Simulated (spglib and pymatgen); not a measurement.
Space group C2/m (No. 12); a = 9.5943 Å, b = 6.1764 Å, c = 8.2764 Å, α = 90.00°, β = 115.50°, γ = 90.00°

```csv
atom,site,symmetry,x,y,z
K,2d,2/m,0.0000,0.5000,0.5000
Mn,4e,-1,0.2500,0.2500,0.0000
Cr,4i,m,0.0743,0.0000,0.2668
O,4i,m,0.1847,0.0000,0.1508
O,4i,m,0.1859,0.0000,0.4793
O,8j,1,0.4603,0.2794,0.2145
O,4i,m,0.1876,0.5000,0.0752
```

Problem. Generate every atomic position in the conventional cell.

Solution. 30 atoms, in fractional coordinates:

```tsv
atom	x	y	z
K	0.0000	0.5000	0.5000
K	0.5000	0.0000	0.5000
Mn	0.2500	0.2500	0.0000
Mn	0.2500	0.7500	0.0000
Mn	0.7500	0.2500	0.0000
Mn	0.7500	0.7500	0.0000
Cr	0.0743	0.0000	0.2668
Cr	0.4257	0.5000	0.7332
Cr	0.5743	0.5000	0.2668
Cr	0.9257	0.0000	0.7332
O	0.1847	0.0000	0.1508
O	0.3153	0.5000	0.8492
O	0.6847	0.5000	0.1508
O	0.8153	0.0000	0.8492
O	0.1859	0.0000	0.4793
O	0.3141	0.5000	0.5207
O	0.6859	0.5000	0.4793
O	0.8141	0.0000	0.5207
O	0.0397	0.2206	0.7855
O	0.0397	0.7794	0.7855
O	0.4603	0.2794	0.2145
O	0.4603	0.7206	0.2145
O	0.5397	0.2794	0.7855
O	0.5397	0.7206	0.7855
O	0.9603	0.2206	0.2145
O	0.9603	0.7794	0.2145
O	0.1876	0.5000	0.0752
O	0.3124	0.0000	0.9248
O	0.6876	0.0000	0.0752
O	0.8124	0.5000	0.9248
```

Structure: Materials Project mp-1104505, relaxed with DFT. (spglib and pymatgen; tolerance 0.01 Å.)
